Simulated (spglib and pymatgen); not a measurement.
This cell was written in a non-standard basis with a shifted origin.

```yaml
crystal:
  lattice:
    - [-6.17936, 4.20905, 2.06372]
    - [-2.45896, -1.95304, -8.47913]
    - [-6.89282, 1.10362, 6.26108]
  atoms:
    - { symbol: Cr, position: [0.44695, 0.32061, 0.53639] }
    - { symbol: Cr, position: [0.18487, 0.72373, 0.45903] }
    - { symbol: Cr, position: [0.92743, 0.82061, 0.05591] }
    - { symbol: Cr, position: [0.70439, 0.22373, 0.93951] }
    - { symbol: F, position: [0.33137, 0.47237, 0.31375] }
    - { symbol: F, position: [0.56877, 0.07197, 0.41335] }
    - { symbol: F, position: [0.40392, 0.64482, 0.10060] }
    - { symbol: F, position: [0.90847, 0.82053, 0.86222] }
    - { symbol: F, position: [0.92095, 0.83363, 0.26613] }
    - { symbol: F, position: [0.71087, 0.21071, 0.72929] }
    - { symbol: F, position: [0.36440, 0.14482, 0.14012] }
    - { symbol: F, position: [0.83487, 0.33363, 0.35221] }
    - { symbol: F, position: [0.59105, 0.72381, 0.26550] }
    - { symbol: F, position: [0.72335, 0.22381, 0.13320] }
    - { symbol: F, position: [0.79695, 0.71071, 0.64321] }
    - { symbol: F, position: [0.04077, 0.32053, 0.72992] }
    - { symbol: F, position: [0.30045, 0.57197, 0.68167] }
    - { symbol: F, position: [0.06305, 0.97237, 0.58207] }
    - { symbol: F, position: [0.22790, 0.39952, 0.89482] }
    - { symbol: F, position: [0.26742, 0.89952, 0.85530] }
    - { symbol: Na, position: [0.84786, 0.41095, 0.60405] }
    - { symbol: Na, position: [0.34884, 0.13339, 0.82649] }
    - { symbol: Na, position: [0.78396, 0.63339, 0.39137] }
    - { symbol: Na, position: [0.28298, 0.91095, 0.16893] }
```

Task: What is the symmetry of this crystal? Give space group, standard cell and sites.

Result: Monoclinic, point group 2/m, Pearson symbol mP24; the primitive cell holds 24 atoms. Sites, in one of the equivalent choices of origin:

Space group P2₁/c (No. 14); a = 7.756 Å, b = 5.270 Å, c = 7.348 Å, α = 90.00°, β = 100.64°, γ = 90.00°

```tsv
atom	site	symmetry	x	y	z
Na	4e	1	0.3617	0.2176	0.1112
Cr	4e	1	0.1697	0.7402	0.2984
F	4e	1	0.3091	0.0198	0.3774
F	4e	1	0.6265	0.0430	0.1885
F	4e	1	0.1685	0.8658	0.0498
F	4e	1	0.0429	0.4339	0.2016
```

Structure: Materials Project mp-17523, relaxed with DFT. Analysis: spglib and pymatgen, 0.01 Å.
